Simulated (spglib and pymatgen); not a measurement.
Space group R3m, hexagonal axes (No. 160); a = b = 7.694 Å, c = 9.535 Å, α = β = 90.00°, γ = 120.00°

```tsv
atom	site	symmetry	x	y	z
Cs	3a	3m	0.0000	0.0000	0.9984
Ge	3a	3m	0.0000	0.0000	0.5155
Cl	9b	.m	0.1827	0.3654	0.3140
```

In the conventional cell, repeated periodically, the Ge atom at (0.0000, 0.0000, 0.5155) of the first cell is removed; no atom relaxes.

### Question
Which space group has the crystal after this change?

### Answer
Trigonal, point group 3m (order 6, from 6), Pearson symbol hP14. (No energy is implied.) Sites in one of the equivalent settings:

Space group P3m1 (No. 156); a = b = 7.694 Å, c = 9.535 Å, α = β = 90.00°, γ = 120.00°

| atom | site | symmetry | x | y | z |
|---|---|---|---|---|---|
| Cs | 1b | 3m. | 0.3333 | 0.6667 | 0.6651 |
| Ge | 1b | 3m. | 0.3333 | 0.6667 | 0.1822 |
| Cl | 3d | .m. | 0.1827 | 0.3654 | 0.3140 |
| Cs | 1a | 3m. | 0.0000 | 0.0000 | 0.9984 |
| Cl | 3d | .m. | 0.3013 | 0.1506 | 0.6473 |
| Cs | 1c | 3m. | 0.6667 | 0.3333 | 0.3317 |
| Ge | 1c | 3m. | 0.6667 | 0.3333 | 0.8489 |
| Cl | 3d | .m. | 0.5160 | 0.0320 | 0.9807 |

Structure: Materials Project mp-22988, relaxed with DFT. Analysis: spglib and pymatgen, 0.01 Å.
